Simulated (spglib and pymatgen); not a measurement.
## Nb$_{2}$B$_{3}$ structure problem

An unreduced description of a crystal follows.

```
Nb2B3
1.0
    3.32186     0.00000     0.00000
    0.00000    19.58249     3.13796
   -1.66093     9.79124     3.13796
B Nb
6 4
Direct
  0.00379   0.55555   0.08662
  0.72320   0.11673   0.52544
  0.36522   0.33269   0.80948
  0.55306   0.95701   0.18516
  0.27247   0.51819   0.62398
  0.91104   0.74105   0.90112
  0.59051   0.38211   0.26006
  0.95705   0.14903   0.99314
  0.31921   0.92471   0.71746
  0.68575   0.69163   0.45054
```

Q: Find the space group, the conventional cell and the occupied Wyckoff positions.

A: Orthorhombic, point group mmm, Pearson symbol oS20; the primitive cell holds 10 atoms. Sites, in one of the equivalent choices of origin:

Space group Cmcm (No. 63); a = 3.322 Å, b = 19.582 Å, c = 3.138 Å, α = β = γ = 90.00°

```tsv
atom	site	symmetry	x	y	z
Nb	4c	m2m	0.0000	0.5689	0.2500
Nb	4c	m2m	0.0000	0.2976	0.2500
B	4c	m2m	0.0000	0.0229	0.7500
B	4c	m2m	0.0000	0.1157	0.7500
B	4c	m2m	0.0000	0.1649	0.2500
```

Structure: Materials Project mp-1080021, relaxed with DFT. Worked out with spglib and pymatgen to 0.01 Å.
